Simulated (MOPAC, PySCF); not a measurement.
[Zn(NH2)(F)], neutral singlet in the gas phase. 

Cartesian coordinates (Å):
```xyz
5

Zn     0.0200    -0.0233    -0.0096
N     -0.6262    -0.9198     1.4435
H     -1.6508    -0.8635     1.5114
H     -0.2735    -0.5321     2.3283
F      0.7153     0.6592    -1.4577
```
Charge 0, multiplicity 1.

All levels are single points at this geometry (TPSS-D3(BJ)/def2-SVP); Pople sets use spherical d functions. Orbital energies aren't observables, and empty levels follow the basis.

TPSSh-D3(BJ)/def2-TZVP in PySCF gives HOMO (eV) = -6.81.

Estimate the HOMO (eV) from each of these levels: B3LYP/3-21G in PySCF; B3LYP/6-31G* (LANL2DZ on Zn) in PySCF; B3LYP/LANL2DZ in PySCF; HF/STO-3G in PySCF; PM6 in MOPAC.


```
level                                  HOMO (eV)
-------------------------------------  ---------
B3LYP/3-21G in PySCF                       -6.37
B3LYP/6-31G* (LANL2DZ on Zn) in PySCF      -6.79
B3LYP/LANL2DZ in PySCF                     -6.93
HF/STO-3G in PySCF                         -4.63
PM6 in MOPAC                              -10.35
```
